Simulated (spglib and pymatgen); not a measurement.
# Ti$_{2}$AlN in P6₃/mmc

Space group P6₃/mmc (No. 194); a = b = 2.980 Å, c = 13.624 Å, α = β = 90.00°, γ = 120.00°

| atom | site | symmetry | x | y | z |
|---|---|---|---|---|---|
| Ti | 4f | 3m. | 0.3333 | 0.6667 | 0.0858 |
| Al | 2d | -6m2 | 0.6667 | 0.3333 | 0.2500 |
| N | 2a | -3m. | 0.0000 | 0.0000 | 0.0000 |

In the conventional cell, repeated periodically, the Ti atom at (0.3333, 0.6667, 0.0858) of the first cell is replaced by Sc; no atom relaxes.

Give the symmetry of the changed crystal and its independent sites.

Trigonal, point group 3m (order 6, from 24), Pearson symbol hP8. (No energy is implied.) Sites in one of the equivalent settings:

Space group P3m1 (No. 156); a = b = 2.9800 Å, c = 13.6244 Å, α = β = 90.00°, γ = 120.00°

| atom | site | symmetry | x | y | z |
|---|---|---|---|---|---|
| Sc | 1b | 3m. | 0.3333 | 0.6667 | 0.0858 |
| Ti | 1c | 3m. | 0.6667 | 0.3333 | 0.9142 |
| Ti | 1c | 3m. | 0.6667 | 0.3333 | 0.5858 |
| Ti | 1b | 3m. | 0.3333 | 0.6667 | 0.4142 |
| Al | 1b | 3m. | 0.3333 | 0.6667 | 0.7500 |
| Al | 1c | 3m. | 0.6667 | 0.3333 | 0.2500 |
| N | 1a | 3m. | 0.0000 | 0.0000 | 0.0000 |
| N | 1a | 3m. | 0.0000 | 0.0000 | 0.5000 |

The structure is the DFT-relaxed one (GGA, GGA+U or r2SCAN) of Materials Project entry mp-4978. Worked out with spglib and pymatgen to 0.01 Å.
